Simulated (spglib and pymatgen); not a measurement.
Space group Pnma (No. 62); a = 11.884 Å, b = 4.299 Å, c = 11.867 Å, α = β = γ = 90.00°

```
atom  site  symmetry       x       y       z
----  ----  --------  ------  ------  ------
Pr      4c       .m.  0.0613  0.2500  0.3722
Pr      4c       .m.  0.2163  0.2500  0.6957
Pr      4c       .m.  0.3831  0.2500  0.4439
Ni      4c       .m.  0.1280  0.2500  0.1331
Ge      4c       .m.  0.0252  0.7500  0.1875
Ge      4c       .m.  0.3020  0.2500  0.0076
```

### Question
How many optical modes are there at Γ, of which symmetry, and which show in IR and Raman spectra?

### Answer
Point group mmm, 24 atoms in the primitive cell, 72 modes. Γ = 12Ag + 6B1g + 12B2g + 6B3g + 6Au + 12B1u + 6B2u + 12B3u. Acoustic: B1u + B2u + B3u. IR active: 11B1u + 5B2u + 11B3u. Raman active: 12Ag + 6B1g + 12B2g + 6B3g. Silent: 6Au. (Labels as in phonopy's character tables, standard setting.)

### Question
State what symmetry allows for the dielectric, piezoelectric and elastic tensors.

### Answer
| Quantity | Result |
|---|---|
| Point group | mmm |
| Centre of inversion | yes |
| Chiral (Sohncke) group | no |
| Spontaneous polarisation | forbidden |
| Dielectric tensor | 3 independent; non-zero ε11, ε22, ε33 |
| Piezoelectric tensor | all zero |
| Elastic tensor | 9 independent; non-zero C11, C12, C13, C22, C23, C33, C44, C55, C66 |

(Cartesian frame: a along x, b in the xy plane; Voigt indices.)

The structure is the DFT-relaxed one (GGA, GGA+U or r2SCAN) of Materials Project entry mp-1209802. Worked out with spglib and pymatgen to 0.01 Å.
